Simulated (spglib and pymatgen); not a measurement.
The cell below is in an arbitrary setting: basis, origin, orientation and order of atoms are not standard.

```cif
data_H12B12Cs2
_chemical_formula_sum 'B12 Cs2 H12'
_space_group_name_H-M_alt 'P 1'
_space_group_IT_number 1
_cell_length_a 7.91916
_cell_length_b 7.91916
_cell_length_c 13.71638
_cell_angle_alpha 73.221
_cell_angle_beta 125.264
_cell_angle_gamma 60.000
loop_
_space_group_symop_operation_xyz
  'x, y, z'
loop_
_atom_site_label
_atom_site_type_symbol
_atom_site_fract_x
_atom_site_fract_y
_atom_site_fract_z
_atom_site_occupancy
B1 B 0.92748 0.17640 0.80833 1
B2 B 0.25570 0.84818 0.39333 1
B3 B 0.76926 0.49284 0.65011 1
B4 B 0.82892 0.43318 0.80833 1
B5 B 0.41392 0.84818 0.55155 1
B6 B 0.67070 0.33462 0.80833 1
B7 B 0.99892 0.00640 0.39333 1
B8 B 0.09748 0.74962 0.39333 1
B9 B 0.57214 0.43318 0.55155 1
B10 B 0.15714 0.68996 0.55155 1
B11 B 0.35426 0.74962 0.65011 1
B12 B 0.51248 0.33462 0.65011 1
Cs1 Cs 0.21320 0.59140 0.85083 1
Cs2 Cs 0.71320 0.59140 0.35083 1
H1 H 0.08626 0.32274 0.95523 1
H2 H 0.10880 0.03154 0.24643 1
H3 H 0.64612 0.32274 0.51509 1
H4 H 0.93732 0.76288 0.51509 1
H5 H 0.54894 0.15126 0.68657 1
H6 H 0.28028 0.86006 0.68657 1
H7 H 0.98908 0.41992 0.68657 1
H8 H 0.66866 0.30020 0.24643 1
H9 H 0.84014 0.86006 0.24643 1
H10 H 0.37746 0.03154 0.51509 1
H11 H 0.25774 0.88260 0.95523 1
H12 H 0.81760 0.15126 0.95523 1
```

Find the space group, the conventional cell and the occupied Wyckoff positions.

Cubic, point group m-3, Pearson symbol cF104; the primitive cell holds 26 atoms. Sites, in one of the equivalent choices of origin:

Space group Fm-3 (No. 202); a = 11.1994 Å, b = 11.1994 Å, c = 11.1994 Å, α = 90.00°, β = 90.00°, γ = 90.00°

| atom | site | symmetry | x | y | z |
|---|---|---|---|---|---|
| Cs | 8c | 23. | 0.2500 | 0.2500 | 0.2500 |
| B | 48h | m.. | 0.0000 | 0.0791 | 0.1284 |
| H | 48h | m.. | 0.0000 | 0.1343 | 0.2201 |

Coordinates from mp-24136 of the Materials Project (computed, not measured). Analysis: spglib and pymatgen, 0.01 Å.
